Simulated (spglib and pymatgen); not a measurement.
Total pair distribution g(r) of the ideal crystal, all pairs weighted alike, broadened by a Gaussian of σ = 0.08 Å:

```
r (Å) | g(r)
      0.6 |  0.00
      0.7 |  0.01
      0.8 | ## 0.20
      0.9 | ############### 1.37
      1.0 | ############################## 2.74
      1.1 | ################### 1.69
      1.2 | ### 0.31
      1.3 | ### 0.29
      1.4 | ############### 1.33
      1.5 | ############################ 2.59
      1.6 | ##################### 1.93
      1.7 | ###### 0.53
      1.8 | # 0.05
      1.9 |  0.01
      2.0 | # 0.10
      2.1 | ### 0.23
      2.2 | #### 0.35
      2.3 | ##### 0.43
      2.4 | ######### 0.80
      2.5 | ################## 1.63
      2.6 | ################## 1.62
      2.7 | ######## 0.73
      2.8 | ### 0.27
      2.9 | ###### 0.52
      3.0 | ######## 0.70
      3.1 | ######## 0.75
      3.2 | ########### 1.03
      3.3 | ############# 1.18
      3.4 | ############## 1.28
      3.5 | ################ 1.44
      3.6 | ################ 1.50
      3.7 | ############### 1.33
      3.8 | ############### 1.33
      3.9 | ############### 1.35
      4.0 | ############### 1.34
      4.1 | ############ 1.10
      4.2 | ########## 0.92
      4.3 | ######### 0.81
      4.4 | ######### 0.83
      4.5 | ########## 0.90
      4.6 | ######### 0.86
      4.7 | ############ 1.06
      4.8 | ############ 1.13
      4.9 | ######### 0.85
      5.0 | ######## 0.73
      5.1 | ######### 0.82
      5.2 | ######### 0.81
      5.3 | ######### 0.79
      5.4 | ######### 0.79
      5.5 | ######## 0.76
      5.6 | ######### 0.84
      5.7 | ########## 0.93
      5.8 | ########### 0.98
      5.9 | ############ 1.07
      6.0 | ############# 1.14
```

Problem. Pick the candidate that matches the pair distribution.
A) CsTb(PO3)4, P2₁ (No. 4), a = 7.1106 Å, b = 9.1729 Å, c = 8.8094 Å, α = γ = 90.00°, β = 99.98°
B) DyP3H6O6, C2/m (No. 12), a = 15.2088 Å, b = 5.8167 Å, c = 12.5148 Å, α = γ = 90.00°, β = 122.10°
C) CsP2H5O8, P-1 (No. 2), a = 6.9916 Å, b = 8.0079 Å, c = 8.1843 Å, α = 76.17°, β = 69.49°, γ = 86.99°

Solution. C, CsP2H5O8, P-1 (No. 2), a = 6.9916 Å, b = 8.0079 Å, c = 8.1843 Å, α = 76.17°, β = 69.49°, γ = 86.99°

Other candidates: DyP3H6O6, DFT-relaxed, Materials Project mp-1198016; CsTb(PO3)4, DFT-relaxed, Materials Project mp-17128.

Coordinates from mp-1198194 of the Materials Project (computed, not measured). Analysis: spglib and pymatgen, 0.01 Å.
